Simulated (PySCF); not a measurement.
Gas-phase reaction: 2 (H₂SiO)₃ + 3 Si(OH)₄ ⇌ 6 SiO(OH)₂ + 3 SiH₄

Computed with PySCF (xtb for GFN2) and rigid-rotor harmonic-oscillator thermochemistry at 1 bar. † marks an energy on the PBE0/def2-TZVP geometry and frequencies; other levels use their own. CCSD(T) freezes the core. All species are closed-shell singlets. B3LYP is the form with VWN-RPA correlation. (H₂SiO)₃, SiO(OH)₂: computed as isolated molecules; such fragments, hydroxides, amides, oligomers or adducts are transient or little studied in the gas. CCSD(T) isn't extrapolated to the basis-set limit.

LDA/def2-TZVP† gives ΔH°(298 K) = 1675 kJ.

**Question.** What do GFN2-xTB, CCSD(T)/def2-SVP†, B3LYP/def2-TZVP† give?

**Answer.** GFN2-xTB: 1076 kJ; CCSD(T)/def2-SVP†: 1623 kJ; B3LYP/def2-TZVP†: 1530 kJ. For scale, ΔH°(298 K) is 1675 kJ at this level, 1664 kJ at ωB97M-V/def2-TZVP†, and runs from 1076 to 1807 kJ over the 18 levels computed.
